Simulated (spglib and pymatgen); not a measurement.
La$_{3}$Pd$_{4}$: one structure

A powder of La$_{3}$Pd$_{4}$ is trigonal.

Simulated powder pattern, Cu Kα, λ = 1.54184 Å (kinematic, ideal powder, no thermal factors, no anomalous dispersion; the 18 strongest lines at most, above 1 %, up to 2θ = 90°):

```
2θ (°)  I/Imax (%)
------  ----------
30.71           45
31.68           11
33.33          8.3
33.86          100
34.23           11
35.77           19
36.62           69
41.05           22
44.40           10
45.12          8.9
48.24           14
50.73           13
54.12          8.8
61.83           14
62.39          8.2
63.39           11
68.41          8.6
77.14          7.9
```

Question: Assign Miller indices and find the cell.

Answer: Centring R, a = b = 14.009 Å, c = 5.809 Å, α = β = 90.00°, γ = 120.00°. Lines: 30.71° (1 3 -4 1)+(4 -3 -1 1), 31.68° (0 1 -1 2), 33.33° (4 0 -4 1), 33.86° (4 1 -5 0)+(1 4 -5 0), 34.23° (2 0 -2 2), 35.77° (5 -2 -3 1)+(3 2 -5 1), 36.62° (1 2 -3 2)+(3 -2 -1 2), 41.05° (4 -1 -3 2)+(3 1 -4 2), 44.40° (6 -1 -5 1)+(5 1 -6 1), 45.12° (2 3 -5 2)+(5 -3 -2 2), 48.24° (7 -3 -4 1)+(4 3 -7 1), 50.73° (6 -2 -4 2)+(4 2 -6 2), 54.12° (4 -2 -2 3)+(2 2 -4 3), 61.83° (5 4 -9 1)+(9 -4 -5 1), 62.39° (0 7 -7 2)+(5 3 -8 2), 63.39° (0 8 -8 1), 68.41° (2 5 -7 3)+(7 -5 -2 3), 77.14° (1 7 -8 3)+(7 1 -8 3). The structure behind the pattern has space group R-3, hexagonal axes (No. 148); the lines alone need not fix it.

The structure is the DFT-relaxed one (GGA, GGA+U or r2SCAN) of Materials Project entry mp-1104435. (spglib and pymatgen; tolerance 0.01 Å.)
